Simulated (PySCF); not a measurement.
Gas-phase reaction: 4 CH₃I + H₂ ⇌ 4 HI + C₄H₁₀ (n-butane)

Method: PySCF energies plus ideal-gas RRHO corrections (1 bar). † marks an energy on the PBE0/def2-TZVP geometry and frequencies. All species are closed-shell singlets. I: scalar-relativistic def2 core potential, no spin-orbit coupling.

BLYP/def2-TZVP† gives ΔH°(298 K) = -65 kJ.

Question: What do r2SCAN/def2-TZVP†, HF/def2-TZVP†, ωB97M-V/def2-TZVP† give?

Answer: r2SCAN/def2-TZVP†: -80 kJ; HF/def2-TZVP†: -105 kJ; ωB97M-V/def2-TZVP†: -91 kJ. For scale, ΔH°(298 K) is -65 kJ at this level, -91 kJ at ωB97M-V/def2-TZVP†, and runs from -234 to -65 kJ over the 16 levels computed.
